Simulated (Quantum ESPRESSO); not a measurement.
Quantum ESPRESSO 7.5, DFT, PBE, plane waves, SSSP 1.1.2 efficiency PBE: rock-salt MnO (type II order), antiferromagnetic, atoms displaced, 4 atoms, spin-polarised from an antiferromagnetic start (nspin = 2, starting_magnetization ±0.5 on Mn). Basis and mesh were picked for this test and aren't claimed converged.

```
Quantity                                                          Result
---------------------------------  -------------------------------------
cell                               5.44, 5.44, 5.44 Å; 33.6, 33.6, 33.6°
distance to the nearest atom                              1.99 to 2.05 Å
task                                                                 scf
k mesh                                                             5×5×5
ecutwfc                                                            45 Ry
ecutrho                                                           360 Ry
occupations                                                     smearing
smearing                                                        gaussian
degauss                                                         0.005 Ry
conv_thr                                                        4e-09 Ry
tprnfor                                                             true
tstress                                                            false
k-point pools (-nk)                                                    8
diagonalization                                          david (default)
k-points computed (for each spin)                                     63
bands                                                                 25
electrons                                                             42
G-vectors of the density                                           34031
FFT grid                                                        64×64×64
```

One run each.

All on 8 ranks. Base settings, kept where nothing else is said: mixing_mode = plain (default), mixing_beta = 0.7 (default), mixing_ndim = 8 (default). The settings tried:
- mixing_ndim = 16
- mixing_mode = TF, mixing_beta = 0.2
- mixing_beta = 1
- mixing_beta = 0.2
- mixing_mode = TF, mixing_beta = 1
- mixing_mode = TF
- mixing_mode = local-TF, mixing_beta = 0.1
- mixing_beta = 0.4
- mixing_beta = 0.1
- mixing_mode = local-TF
- mixing_mode = TF, mixing_beta = 0.1
- mixing_mode = local-TF, mixing_beta = 0.4
- the base settings
- mixing_ndim = 4
- mixing_mode = TF, mixing_beta = 0.4
- mixing_mode = local-TF, mixing_beta = 0.2
- mixing_ndim = 2

Question: Which settings need the fewest SCF iterations, which the most, and do any fail to converge?

Answer: Fewest SCF iterations, with those close behind: mixing_mode = TF (12); mixing_mode = local-TF (12); mixing_beta = 0.4 (13); mixing_mode = TF, mixing_beta = 0.4 (14); mixing_mode = local-TF, mixing_beta = 0.4 (14); mixing_mode = TF, mixing_beta = 1 (15). Most among those that reach the base run's result: mixing_beta = 0.1 (32); mixing_ndim = 2 (30). All converged.

```tsv
setting	SCF iterations	end
mixing_mode = TF	12	converged
mixing_mode = local-TF	12	converged
mixing_beta = 0.4	13	converged
mixing_mode = TF, mixing_beta = 0.4	14	converged
mixing_mode = local-TF, mixing_beta = 0.4	14	converged
mixing_mode = TF, mixing_beta = 1	15	converged
the base settings	16	converged
mixing_ndim = 16	17	converged
mixing_beta = 1	18	converged
mixing_beta = 0.2	19	converged
mixing_mode = local-TF, mixing_beta = 0.2	19	converged
mixing_ndim = 4	19	converged
mixing_mode = TF, mixing_beta = 0.2	20	converged
mixing_mode = local-TF, mixing_beta = 0.1	22	converged
mixing_mode = TF, mixing_beta = 0.1	25	converged
mixing_ndim = 2	30	converged
mixing_beta = 0.1	32	converged
```
